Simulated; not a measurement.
## CaSiSe3 (built on the sites of a database entry of CaSiO3): a soft mode frozen in

Wanted: the energy along a soft mode of CaSiSe3 (built on the sites of a database entry of CaSiO3) and the structure at the end.

Calculated with an electronic-structure code; DFT PBEsol, scalar-relativistic, plane waves, PAW.

The structure was built from a prototype and need not be the compound's stable phase.

**1. The structure**

The structure is cubic, space group Pm-3m (No. 221). The conventional cell has a = 4.849 Å, b = 4.849 Å, c = 4.849 Å, α = 90.00°, β = 90.00°, γ = 90.00°. Nearest to Ca lie 12 Se at 3.43 Å. Nearest to Si lie 6 Se at 2.42 Å. Se has 2 Si at 2.42 Å and 4 Ca at 3.43 Å nearest. Farther neighbours and most contacts between anions are not listed.

**2. The dispersion**

The cell comes from relaxations at this level that are not shown. Stability and thermal properties need the whole zone. Linear response on a 2×2×2 q mesh gives force constants as far as a supercell of that size would.

input.yaml reads:

```yaml
crystal:
  lattice:
    - [4.8490180453, 0.0, 0.0]
    - [0.0, 4.8490180453, 0.0]
    - [0.0, 0.0, 4.8490180453]
  atoms:
    - { symbol: Ca, position: [0.5, 0.5, 0.5] }
    - { symbol: Si, position: [0.0, 0.0, 0.0] }
    - { symbol: Se, position: [0.0, 0.5, 0.0] }
    - { symbol: Se, position: [0.0, 0.0, 0.5] }
    - { symbol: Se, position: [0.5, 0.0, 0.0] }
kpoints:
  mp_grid: { grid: [8, 8, 8] }
hamiltonian:
  xc: pbesol
scf:
  occupations: { method: methfessel_paxton, width: 0.2 }
output:
  eigenvalues: true
phonons:
  method: dfpt
  qmesh: [2, 2, 2]
  temperatures: { t_max: 1000, t_step: 50 }
  qpath:
    path:
      - [[0.0, 0.0, 0.0], [0.0, 0.5, 0.0], [0.5, 0.5, 0.0], [0.0, 0.0, 0.0], [0.5, 0.5, 0.5], [0.0, 0.5, 0.0]]
      - [[0.5, 0.5, 0.5], [0.5, 0.5, 0.0]]
    npoints: 10
```

Launch:

```
$ dft run input.yaml --threads 8 --pin off --max-ram 14336MiB --backend cpu --events-out ev --progress --plain --runs-dir out
```

Numbers of over 12 decimals in the logs are rounded to 6 here.

What it wrote:

```text
Engine: dft, x86_64-unknown-linux-gnu
Pseudopotentials: kind: paw
Pseudopotential: Ca, paw, valence charge 10, recommended cutoff 420 eV (normal), Ca.paw
Pseudopotential: Si, paw, valence charge 4, recommended cutoff 420 eV (normal), Si.paw
Pseudopotential: Se, paw, valence charge 16, recommended cutoff 420 eV (normal), Se.paw
Functional definition: PBEsol
  exchange = pbesol_x
  correlation = pbesol_c
Crystal: 5 atoms, lattice volume = 114.015 Å³
Basis set: ecut = 420 eV, 2205 PW (Γ), exchange–correlation on 72×72×72 points (8 copies of the dense FFT grid, shifted against one another)
Bands: 38, of which v1, the nominal top of the filled ones, is band 31 counted from 1 (30 counted from 0)
Symmetry: 48 space group operations
k-points: 35 of 512
Non-local potential: Ca, projectors of the file, l = 0: 3, l = 1: 2, l = 2: 2
Non-local potential: Si, projectors of the file, l = 0: 2, l = 1: 2, l = 2: 2
Non-local potential: Se, projectors of the file, l = 0: 2, l = 1: 2, l = 2: 3, l = 3: 1
PAW form: soft (Blöchl's): semilocal exchange-correlation on the pseudo side does not see the compensation charge
PAW frozen core: Ca, regenerated for the run's functional, and the local potential with it (the file was generated under x = pbe(κ = 0.804, μ = 0.219515), c = pbe(β = 0.066725))
PAW frozen core: Si, regenerated for the run's functional, and the local potential with it (the file was generated under x = pbe(κ = 0.804, μ = 0.219515), c = pbe(β = 0.066725))
PAW frozen core: Se, regenerated for the run's functional, and the local potential with it (the file was generated under x = pbe(κ = 0.804, μ = 0.219515), c = pbe(β = 0.066725))
PAW one-centre angular grid: Ca, 110 points (default); XC on 64 Gauss nodes
PAW one-centre angular grid: Si, 110 points (default); XC on 64 Gauss nodes
PAW one-centre angular grid: Se, 590 points (default); XC on 64 Gauss nodes
Initial density: superposition of atomic densities (neutral atoms: chi_scale 0, normalization atom), corrected by the library's trained network
Initial wavefunctions: pseudopotential atomic-orbital guess
Functional: x = pbesol(κ = 0.804, μ = 0.123457), c = pbesol(β = 0.046)
SCF iter   1: F=—  HF=-18691.012123 eV  |F-HF|=—  |Δ(HF+E_count)|=         —  Δρ=3.93e-3  dr2=2.96e-2  ethr=1.77e-3  ⟨swp⟩=7.5  Hψ=5855  notcnv=0
preconditioner: auto → Kerker (q_TF=auto, 2.465 Å⁻¹)  [metal: Δε(μ)=0.016 eV  Ē_g=8.712 eV  σ=0.200 eV  W_gap=0.07  n_scr=26 (ndim 8)  ℏωp=17.0 eV  f_vac=0.000  D(μ)=2.57/eV (n_scr^D=18)]
SCF iter   2: F=—  HF=-18691.006208 eV  |F-HF|=—  |Δ(HF+E_count)|=   5.92e-3  S|Δr|=    0.00e0  Δρ=2.38e-3  dr2=1.38e-2  ethr=4.78e-5  ⟨swp⟩=2.3  Hψ=2526  notcnv=0
SCF iter   3: F=—  HF=-18691.003637 eV  |F-HF|=—  |Δ(HF+E_count)|=   2.57e-3  S|Δr|=    0.00e0  Δρ=8.25e-4  dr2=2.48e-3  ethr=2.23e-5  ⟨swp⟩=2.0  Hψ=1473  notcnv=0
SCF iter   4: F=—  HF=-18691.003108 eV  |F-HF|=—  |Δ(HF+E_count)|=   5.28e-4  S|Δr|=    0.00e0  Δρ=2.66e-4  dr2=1.91e-4  ethr=3.99e-6  ⟨swp⟩=2.0  Hψ=1678  notcnv=0
SCF iter   5: F=—  HF=-18691.003078 eV  |F-HF|=—  |Δ(HF+E_count)|=   3.07e-5  S|Δr|=    0.00e0  Δρ=9.33e-5  dr2=2.57e-5  ethr=3.09e-7  ⟨swp⟩=2.3  Hψ=2299  notcnv=0
SCF iter   6: F=—  HF=-18691.003075 eV  |F-HF|=—  |Δ(HF+E_count)|=   2.93e-6  S|Δr|=    0.00e0  Δρ=4.35e-5  dr2=2.55e-6  ethr=4.14e-8  ⟨swp⟩=2.0  Hψ=2354  notcnv=0
SCF iter   7: F=—  HF=-18691.003072 eV  |F-HF|=—  |Δ(HF+E_count)|=   2.42e-6  S|Δr|=    0.00e0  Δρ=8.77e-6  dr2=1.21e-7  ethr=4.12e-9  ⟨swp⟩=2.0  Hψ=2393  notcnv=0
SCF iter   8: F=—  HF=-18691.003072 eV  |F-HF|=—  |Δ(HF+E_count)|=   2.56e-9  S|Δr|=    0.00e0  Δρ=2.07e-6  dr2=6.34e-9  ethr=1.95e-10  ⟨swp⟩=2.9  Hψ=2312  notcnv=0
SCF iter   9: F=—  HF=-18691.003072 eV  |F-HF|=—  |Δ(HF+E_count)|=  8.48e-10  S|Δr|=    0.00e0  Δρ=3.67e-7  dr2=2.25e-10  ethr=1.02e-11  ⟨swp⟩=2.3  Hψ=2382  notcnv=0
SCF iter  10: F=—  HF=-18691.003072 eV  |F-HF|=—  |Δ(HF+E_count)|=  7.28e-12  S|Δr|=    0.00e0  Δρ=9.68e-8  dr2=1.43e-11  ethr=1.00e-12  ⟨swp⟩=2.0  Hψ=1599  notcnv=0
SCF iter  11: F=-18691.003072 eV  HF=-18691.003072 eV  |F-HF|=0.00e0  |Δ(HF+E_count)|=  3.64e-12  S|Δr|=    0.00e0  Δρ=2.95e-8  dr2=1.33e-12  ethr=1.00e-12  ⟨swp⟩=9.6  Hψ=5710  notcnv=0
SCF 1 converged in 11 iterations: F = -18691.003072 eV  dr2 = 1.33e-12
  greatest PAW one-centre occupation: 1.000 electrons in one spin orbital (limit 2), on the Se atom at site 4 (counted from 0), in its partial waves of l = 2
Initial density: read from a saved state, or passed on in memory by an earlier SCF of this step, an earlier step, the calling program or the single point that the run made first
iter 1 solved again at ethr=2.56e-7 eV; its pass at ethr=3.10e-3 eV (dr2=1.59e-4 eV) is discarded
SCF iter   1: F=—  HF=-18691.003073 eV  |F-HF|=—  |Δ(HF+E_count)|=         —  Δρ=5.77e-7  dr2=3.01e-10  ethr=2.56e-7  ⟨swp⟩=3.0  Hψ=8886  notcnv=0
eigensolver tolerance schedule: the retry pair's looser diagonalisation over-reported the residual by 528915.83 of it (diagonalisation noise at an unbounded share of the residual, at the tolerance the schedule requests for it); recorded, not acted on — ethr = c·dr2/N_el stays at c = 1.0e-1
preconditioner: auto → Kerker (q_TF=auto, 2.465 Å⁻¹)  [metal: Δε(μ)=0.016 eV  Ē_g=8.801 eV  σ=0.200 eV  W_gap=0.07  n_scr=26 (ndim 8)  ℏωp=17.0 eV  f_vac=0.000  D(μ)=2.60/eV (n_scr^D=18)]
SCF iter   2: F=—  HF=-18691.003072 eV  |F-HF|=—  |Δ(HF+E_count)|=   5.42e-7  S|Δr|=    0.00e0  Δρ=3.04e-7  dr2=1.00e-10  ethr=1.00e-12  ⟨swp⟩=3.9  Hψ=3656  notcnv=0
SCF iter   3: F=—  HF=-18691.003072 eV  |F-HF|=—  |Δ(HF+E_count)|=  5.09e-11  S|Δr|=    0.00e0  Δρ=1.91e-7  dr2=3.50e-11  ethr=1.00e-12  ⟨swp⟩=1.0  Hψ=1330  notcnv=0
SCF iter   4: F=—  HF=-18691.003072 eV  |F-HF|=—  |Δ(HF+E_count)|=  1.09e-11  S|Δr|=    0.00e0  Δρ=1.18e-7  dr2=1.31e-11  ethr=1.00e-12  ⟨swp⟩=1.0  Hψ=1330  notcnv=0
SCF iter   5: F=-18691.003072 eV  HF=-18691.003072 eV  |F-HF|=3.64e-12  |Δ(HF+E_count)|=  3.64e-12  S|Δr|=    0.00e0  Δρ=3.80e-8  dr2=1.23e-12  ethr=1.00e-12  ⟨swp⟩=3.5  Hψ=3205  notcnv=0
SCF 2 converged in 5 iterations: F = -18691.003072 eV  dr2 = 1.23e-12
phonons: the bands overlap, so this run is a metal and interpolates without the dipole-dipole term. If the crystal is really an insulator or semiconductor, its LO-TO splitting is missing
NSCF: frozen V_eff on 35 k-points
NSCF: frozen V_eff on 125 k-points
DFPT response loops at q = (0, 0, 0) (fractional): preconditioner auto → Kerker (q_TF=auto, 2.465 Å⁻¹) (partly filled bands, converged f_vac=0.000); β = 1.00, the filter's whole step (`scf.mixing.beta` (0.50) is not read by the response loops under this deck's `scf.mixing.preconditioner`; to damp them name `kerker` or `kerker_dos`, under which they read `scf.mixing.beta`, and type it under 1.00, their step now; both keys bind the ground state too); Broyden in place of MSR1
NSCF: frozen V_eff on 250 k-points
DFPT response loops at q = (0, 0, -0.5) (fractional): mixed as the last ones told, above
NSCF: frozen V_eff on 250 k-points
DFPT response loops at q = (0, -0.5, -0.5) (fractional): mixed as the last ones told, above
NSCF: frozen V_eff on 250 k-points
DFPT response loops at q = (-0.5, -0.5, -0.5) (fractional): mixed as the last ones told, above
SCF converged after 11 iterations
Stability not checked: this state was not tested for a lower state beside it, because cold or Methfessel-Paxton smearing, or corrected tetrahedra, fill the levels in a way that the test cannot read (fill_not_monotonic; see scf.lower_state_search)
Free energy (F): -18691.003072 eV
Harris-Foulkes:  -18691.003072 eV  (|F-HF|=0.00e0)
Internal energy: -18690.999543 eV  (E = F + TS)
E sigma→0 (E₀):  -18691.002190 eV
Entropy (-TS):   -0.003530 eV (-0.706 meV/atom)
Fermi energy:    8.565692 eV
--- Per-component energies (eV) ---
  E_band       = -1244.865439
  E_kinetic    = 676.125641
  E_local      = -8109.968817  (includes V_loc(G=0)·N_el)
  E_nonlocal   = -1689.052670
  E_hartree    = 3902.492640
  E_xc         = -502.634348
  E_vxc        = -514.194431  (∫ρ·V_xc dr)
  E_paw        = -6938.188537  (= ΣΔE_a)
  E_vpaw       = 587.241412  (= ΣTr[D̂ρ^β])
  E_aug_tail   = -0.001829  (compensation charges beyond the density's cutoff)
  E_ewald      = -6032.947329
  E_core_change = 3.175706  (= ΣΔE_core)
  E_smearing   = -0.003530  (= −TS)
  E_closure    = -0.000000  (closes the sum)
  Σ components = -18691.003072   (vs F -18691.003072, Δ=0.00e0)
--- Band table (eV; the first three rows and the last of 35) ---
  k-point 0: bands = [... 27 lower, 7.4456, 7.4456, 7.7353, 7.7353, 7.7353, 10.8391, 10.8762, 10.8762, ... 3 higher]
  k-point 1: bands = [... 27 lower, 7.2634, 7.2634, 7.4888, 7.6489, 7.6489, 10.9807, 11.1837, 11.1978, ... 3 higher]
  k-point 2: bands = [... 27 lower, 6.8029, 6.8710, 7.3583, 7.5497, 7.5497, 11.2678, 11.3522, 11.8469, ... 3 higher]
  k-point 34: bands = [... 27 lower, 7.0651, 9.1676, 9.1676, 9.1676, 10.2858, 10.3481, 10.3481, 10.3481, ... 3 higher]
--- Phonons (Γ-DFPT): 4 representative perturbations + reference (Σ response iterations 12) ---
  ASR residual: 9.367e-6 → 0.000e0 eV/Å²; symmetrization residual: 3.966e-6 eV/Å²
  ASR residual per site (eV/Å²): 1.25e-6 9.37e-6 5.81e-6 5.81e-6 5.81e-6
  Γ frequencies (cm⁻¹): -102.53 -102.53 -102.53 -42.18 -42.18 -42.18 -38.98 -38.98 -38.98 0.00 0.00 0.00 226.49 226.49 226.49
--- Phonons (arbitrary-q DFPT): 4 irreducible q on the 2×2×2 mesh ---
  q = [0.0000, 0.0000, 0.0000] (star 1, of the zone-centre solve; hermiticity 9.45e-7, symmetrization 6.00e-12): -102.53 -102.53 -102.53 -42.18 -42.18 -42.18 -38.98 -38.98 -38.98 -0.00 -0.00 0.00 226.49 226.49 226.49
  q = [0.0000, 0.0000, -0.5000] (star 3, 9 solved perturbations in 975 linear systems a pass and spin channel, the states on 125 of 512 k-point pairs; hermiticity 6.27e-7, symmetrization 7.75e-12): -98.69 -84.73 -72.50 -72.50 -68.13 -68.13 -20.72 -20.72 46.86 46.86 48.35 190.71 222.60 222.60 282.66
  q = [0.0000, -0.5000, -0.5000] (star 3, 9 solved perturbations in 975 linear systems a pass and spin channel, the states on 125 of 512 k-point pairs; hermiticity 8.14e-7, symmetrization 1.00e-12): -103.27 -103.27 -93.62 -59.79 -59.79 -21.76 40.43 40.43 71.17 75.03 171.22 194.82 214.55 306.44 306.44
  q = [-0.5000, -0.5000, -0.5000] (star 1, 4 solved perturbations in 350 linear systems a pass and spin channel, the states on 125 of 512 k-point pairs; hermiticity 1.81e-7, symmetrization 6.96e-12): -100.50 -100.50 -100.50 -69.14 -69.14 -69.14 69.69 69.69 69.69 166.74 166.74 210.38 324.75 324.75 324.75
  sum rule: each row above includes the acoustic sum rule's correction from the zone centre's row sums; it moved no ω² by more than (0.30 cm⁻¹)²
  mesh force constants: q→R imaginary residual 3.71e-18; ASR residual 9.367e-6 → 0.000e0 eV/Å²; symmetrization residual 1.243e-14 eV/Å²
  interpolated dispersion: 62 rows × 15 modes
  density of states and harmonic sums: on the 14×14×14 q-mesh, interpolated from the force constants of a 2×2×2 supercell (no non-analytic term)
  largest difference from the sums on the solved wave vectors: F 1.91e-1 eV, S 2.65e-4 and C_V 7.42e-5 eV/K
  zero-point energy: 0.079977 eV/cell   skipped modes (ω ≤ 0): 812, of them read as no rigid motion or as one in doubt: 809 (6.639e0 modes/cell left out, lowest -103.27 cm⁻¹)   left out of the sums: 4.43e-1 of the cell's modes: C_V's classical limit lies that fraction below 3 k_B per atom; for a crystal, a wire or a layer, F and S can be off by more, and a phonons.interpolated_qmesh denser along its periods is the remedy for the sampling
```

Elapsed: 85 s, on 8 threads of Intel Xeon 6975P-C (Granite Rapids), shared host; peak memory 1.8 GiB; 10 min of CPU time.

In the SCF lines HF is the Harris–Foulkes energy and dr2 the Hartree energy of the density residual, in eV; the loop may stop once dr2 is under the threshold and the program's other checks hold. Hψ counts applications of the Hamiltonian.

This step gave:

```yaml
volume_per_atom: 22.80 Å³
gap_on_the_k_mesh: 0 eV
sum_rule_residual_before_enforcement: 9.37e-6 eV/Å²
lowest_frequency_on_the_path: -103.3 cm⁻¹
point_group: m-3m
highest_frequency_on_the_path_or_at_a_solved_wavevector: 324.8 cm⁻¹
highest_optical_mode_at_the_zone_centre_no_lo_to_term: 226.5 cm⁻¹
lowest_optical_zone_centre_mode: -102.5 cm⁻¹
lowest_mode_on_the_q_mesh_acoustic_modes_at_gamma_apart: -103.3 cm⁻¹
```

Frequencies (cm⁻¹) solved at each irreducible wavevector; negative means imaginary. Frequencies by wavevector, by row:

```
q in reciprocal lattice units  star  mode 1  mode 2  mode 3  mode 4  mode 13  mode 14  mode 15
                        0 0 0     1  -102.5  -102.5  -102.5   -42.2    226.5    226.5    226.5
                     0 0 -0.5     3   -98.7   -84.7   -72.5   -72.5    222.6    222.6    282.7
                  0 -0.5 -0.5     3  -103.3  -103.3   -93.6   -59.8    214.6    306.4    306.4
               -0.5 -0.5 -0.5     1  -100.5  -100.5  -100.5   -69.1    324.8    324.8    324.8
```

Interpolated from a 2×2×2 q mesh. The phonon branches at the labelled points (cm⁻¹):

```
    point  branch 1  branch 2  branch 3  branch 4  branch 12  branch 13  branch 14  branch 15
        Γ      -102      -102      -102       -42          0        226        226        226
  halfway       -92       -92       -82       -76        144        224        224        246
        X       -99       -85       -72       -72        191        223        223        283
  halfway      -100       -96       -85       -67        189        219        254        295
        M      -103      -103       -94       -60        195        214        306        306
  halfway       -94       -83       -82       -78        156        222        249        251
        Γ      -102      -102      -102       -42          0        226        226        226
  halfway       -91       -91       -88       -64        169        252        252        256
        R      -100      -100      -100       -69        210        325        325        325
  halfway       -99       -97       -88       -70        191        255        258        305
        X       -99       -85       -72       -72        191        223        223        283
jump to R      -100      -100      -100       -69        210        325        325        325
  halfway      -100      -100       -97       -66        201        260        316        316
        M      -103      -103       -94       -60        195        214        306        306
```

Symmetry leaves 4 wavevectors to solve. The lowest mode among them, the acoustic zeros apart, lies at q = (0, -0.5, -0.5) and is imaginary, 103.3i cm⁻¹, so the energy falls along it.

**3. The mode frozen in, largest atomic shift 0 Å**

The mode followed lies at q = (0, -0.5, -0.5) with frequency 103.3i cm⁻¹ and is 2-fold degenerate, the softest among the wavevectors solved. At small amplitude the distorted cell has space group no. 65 by a symmetry search on the positions. The undistorted cell that holds it gives the zero of energy on the same k mesh.

System of this step: CaSiSe3 (built on the sites of a database entry of CaSiO3). The structure is cubic, space group Pm-3m (No. 221). Conventional cell: a = 4.849 Å, b = 4.849 Å, c = 4.849 Å, α = 90.00°, β = 90.00°, γ = 90.00°. Nearest to Ca lie 12 Se at 3.43 Å. Nearest to Si lie 6 Se at 2.42 Å. Nearest to Se lie 2 Si at 2.42 Å and 4 Ca at 3.43 Å. Nearest to Se lie 2 Si at 2.42 Å and 4 Ca at 3.43 Å. Farther neighbours and most contacts between anions are not listed.

input.yaml reads:

```yaml
crystal:
  lattice:
    - [-4.8490180453, 0.0, 0.0]
    - [0.0, -4.8490180453, -4.8490180453]
    - [0.0, -4.8490180453, 4.8490180453]
  atoms:
    - { symbol: Ca, position: [0.5, 0.0, 0.5] }
    - { symbol: Ca, position: [0.5, 0.5, 0.0] }
    - { symbol: Si, position: [0.0, 0.5, 0.5] }
    - { symbol: Si, position: [0.0, 1.0, 0.0] }
    - { symbol: Se, position: [0.0, 0.25, 0.25] }
    - { symbol: Se, position: [0.0, 0.75, 0.75] }
    - { symbol: Se, position: [0.0, 0.25, 0.75] }
    - { symbol: Se, position: [0.0, 0.75, 0.25] }
    - { symbol: Se, position: [0.5, 0.5, 0.5] }
    - { symbol: Se, position: [0.5, 1.0, 1.0] }
kpoints:
  mp_grid: { grid: [8, 6, 6] }
hamiltonian:
  xc: pbesol
scf:
  occupations: { method: methfessel_paxton, width: 0.2 }
output:
  forces: true
  stress: true
  eigenvalues: true
```

What it wrote:

```text
[...]
Crystal: 10 atoms, lattice volume = 228.030 Å³
Basis set: ecut = 420 eV, 4421 PW (Γ), exchange–correlation on 72×96×96 points (8 copies of the dense FFT grid, shifted against one another)
Bands: 75, of which v1, the nominal top of the filled ones, is band 62 counted from 1 (61 counted from 0)
Symmetry: 32 space group operations
[...]
k-points: 50 of 288
[...]
k-point 0: bands = [... 58 lower, 7.4519, 7.7367, 7.7373, 7.7373, 8.9878, 10.7350, 10.7350, 10.8340, ... 9 higher]
  k-point 1: bands = [... 58 lower, 7.4299, 7.4864, 7.6241, 7.7460, 8.7805, 9.6972, 11.0274, 11.0321, ... 9 higher]
  k-point 2: bands = [... 58 lower, 7.2933, 7.3165, 7.3274, 7.8675, 8.4395, 8.5882, 11.2407, 11.4226, ... 9 higher]
  k-point 49: bands = [... 58 lower, 7.0128, 7.0128, 8.9768, 8.9768, 10.7307, 10.7307, 10.7362, 10.7362, ... 9 higher]
[key lines of the parts left out:]
SCF converged after 8 iterations
Free energy (F): -37382.026860 eV
Fermi energy:    8.523434 eV
P = ⅓ Tr σ = -0.0245 GPa (-0.245 kbar)
```

Elapsed: 3.5 s, on 8 threads; peak memory 1.4 GiB; 26 s of CPU time.

This step gave:

```yaml
pressure: -0.02450 GPa
energy_from_the_undistorted_cell: 0 meV/atom
```

The run ends at a pressure of -0.02 GPa.

**4. The mode frozen in, largest atomic shift 0.45 Å**

The atoms are moved along the unstable eigenvector, the largest shift by 0.45 Å, with the cell fixed.

input.yaml reads:

```yaml
crystal:
  lattice:
    - [-4.8490180453, 0.0, 0.0]
    - [0.0, -4.8490180453, -4.8490180453]
    - [0.0, -4.8490180453, 4.8490180453]
  atoms:
    - { symbol: Ca, position: [0.5, -0.0272553405, 0.4727446595] }
    - { symbol: Ca, position: [0.5, 0.5272553405, 0.0272553405] }
    - { symbol: Si, position: [0.0, 0.4914600581, 0.5085399419] }
    - { symbol: Si, position: [0.0, 1.0085399419, -0.0085399419] }
    - { symbol: Se, position: [0.0, 0.25, 0.25] }
    - { symbol: Se, position: [0.0, 0.75, 0.75] }
    - { symbol: Se, position: [0.0, 0.25, 0.75] }
    - { symbol: Se, position: [0.0, 0.75, 0.25] }
    - { symbol: Se, position: [0.5, 0.5464011472, 0.4535988528] }
    - { symbol: Se, position: [0.5, 0.9535988528, 1.0464011472] }
kpoints:
  mp_grid: { grid: [8, 6, 6] }
hamiltonian:
  xc: pbesol
scf:
  occupations: { method: methfessel_paxton, width: 0.2 }
output:
  forces: true
  stress: true
  eigenvalues: true
```

What it wrote:

```text
[...]
Crystal: 10 atoms, lattice volume = 228.030 Å³
Basis set: ecut = 420 eV, 4421 PW (Γ), exchange–correlation on 72×96×96 points (8 copies of the dense FFT grid, shifted against one another)
Bands: 75, of which v1, the nominal top of the filled ones, is band 62 counted from 1 (61 counted from 0)
Symmetry: 8 space group operations
[...]
k-points: 65 of 288
[...]
k-point 0: bands = [... 58 lower, 7.4149, 7.5596, 7.8263, 8.0235, 8.9928, 10.1833, 10.7042, 10.8955, ... 9 higher]
  k-point 1: bands = [... 58 lower, 7.2521, 7.4777, 7.7565, 7.8953, 8.7627, 9.8675, 10.8398, 11.1919, ... 9 higher]
  k-point 2: bands = [... 58 lower, 7.1197, 7.4930, 7.5720, 7.8433, 8.4166, 8.9209, 11.3447, 11.3710, ... 9 higher]
  k-point 64: bands = [... 58 lower, 7.0818, 7.4705, 8.4812, 8.7288, 10.2653, 10.4855, 10.7959, 11.0022, ... 9 higher]
[key lines of the parts left out:]
SCF converged after 7 iterations
Free energy (F): -37382.209328 eV
Fermi energy:    8.481495 eV
P = ⅓ Tr σ = 1.1919 GPa (11.919 kbar)
```

Run time: 5.1 s. Hardware: 8 threads; peak memory 1.6 GiB; 38 s of CPU time.

This step gave:

```
pressure                         : 1.192 GPa
energy from the undistorted cell : -18.09 meV/atom
```

The energy, extrapolated to zero smearing, is -18.09 meV/atom against the undistorted cell.

The run ends at a pressure of 1.19 GPa, with forces up to 0.46 eV/Å.

(Part 1 of 2 ends here.)

[Logs are printed without paths, hosts, clocks, repeated set-up lines and the standing remarks that a program may print on its own settings, such as how far it seeks lower states.]

[Hosts, paths, dates, database ids (printed as entryN), source tags and the programs' standing remarks are cut or masked in the printed files.]
